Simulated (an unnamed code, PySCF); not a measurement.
Process, species as SMILES: CC(C)=O [propan-2-one] + 2 C (CH4) -> C=O (CH2O) [formaldehyde] + 2 CC (C2H6) [ethane]
Geometries: B3LYP-D3(BJ)/def2-TZVP minima from the unnamed code.

Property: bond separation energy (enthalpy at 298 K, with B3LYP-D3(BJ) rigid-rotor harmonic-oscillator terms from PySCF), in eV. Cores are frozen in the correlated levels unless marked. No spin-orbit coupling. No relativistic terms. CBS(X,Y): correlation extrapolated as X^-3; Hartree-Fock from the larger set. [CCSD(T)-MP2]/basis is that difference in the basis named.

```
level                            program  bond separation energy (eV)
------------------------  --------------  ---------------------------
HF/cc-pVTZ                       unnamed                         0.83
PBE-D3(BJ)/def2-TZVPD    unnamed + dftd3                         0.95
revPBE-D3(BJ)/def2-TZVPD  unnamed + dftd3                         0.92
B97M-V/def2-TZVPD                unnamed                         1.01
```

Problem. What does RI-MP2/CBS(cc-pVTZ,cc-pVQZ)+[CCSD(T)-MP2]/cc-pVTZ (unnamed code) give?

Solution. 0.89 eV, so B97M-V/def2-TZVPD differs from it by 0.12 eV.
